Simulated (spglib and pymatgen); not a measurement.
## Dy2AlCo2 in Immm

Space group Immm (No. 71); a = 4.0099 Å, b = 5.4126 Å, c = 8.3035 Å, α = 90.00°, β = 90.00°, γ = 90.00°

```tsv
atom	site	symmetry	x	y	z
Dy	4j	mm2	0.0000	0.5000	0.2050
Al	2a	mmm	0.0000	0.0000	0.0000
Co	4h	m2m	0.0000	0.2197	0.5000
```

### Question
Describe the stacking of atomic layers parallel to (110) and the surface mesh of an ideal cut.

### Answer
Surface mesh 5.346 Å × 5.346 Å, angle 101.9°, area 27.97 Å². The stacking repeats (up to a lateral shift) every 3.222 Å. Layers (atoms within 0.1 Å grouped), per mesh:

| layer | height (Å) | atoms | gap to next (Å) |
|---|---|---|---|
| 1 | 0.00 | Co | 0.71 |
| 2 | 0.71 | Al | 0.71 |
| 3 | 1.42 | Co | 0.90 |
| 4 | 2.32 | Dy2 | 0.90 |

Coordinates from mp-13431 of the Materials Project (computed, not measured). (spglib and pymatgen; tolerance 0.01 Å.)
